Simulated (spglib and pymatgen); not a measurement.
# La2Al3GaPd4 structure problem

```yaml
crystal:
  lattice:
    - [4.42576, 0.00000, 0.00000]
    - [0.00000, 4.42576, 0.00000]
    - [0.00000, 0.00000, 10.20785]
  atoms:
    - { symbol: La, position: [0.50000, 0.00000, 0.25222] }
    - { symbol: La, position: [0.00000, 0.50000, 0.74778] }
    - { symbol: Al, position: [0.00000, 0.00000, 0.50000] }
    - { symbol: Al, position: [0.50000, 0.00000, 0.87873] }
    - { symbol: Al, position: [0.00000, 0.50000, 0.12127] }
    - { symbol: Ga, position: [0.50000, 0.50000, 0.50000] }
    - { symbol: Pd, position: [0.50000, 0.50000, 0.00000] }
    - { symbol: Pd, position: [0.00000, 0.00000, 0.00000] }
    - { symbol: Pd, position: [0.50000, 0.00000, 0.63211] }
    - { symbol: Pd, position: [0.00000, 0.50000, 0.36789] }
```

Problem. Convert this structure to an XYZ file.

Solution. 
```xyz
10
Lattice="4.4258 0.0000 0.0000 0.0000 4.4258 0.0000 0.0000 0.0000 10.2079" Properties=species:S:1:pos:R:3 pbc="T T T"
La     2.2129     0.0000     2.5746
La     0.0000     2.2129     7.6332
Al     0.0000     0.0000     5.1039
Al     2.2129     0.0000     8.9699
Al     0.0000     2.2129     1.2379
Ga     2.2129     2.2129     5.1039
Pd     2.2129     2.2129     0.0000
Pd     0.0000     0.0000     0.0000
Pd     2.2129     0.0000     6.4525
Pd     0.0000     2.2129     3.7554
```

Structure: Materials Project mp-1223371, relaxed with DFT. (spglib and pymatgen; tolerance 0.01 Å.)
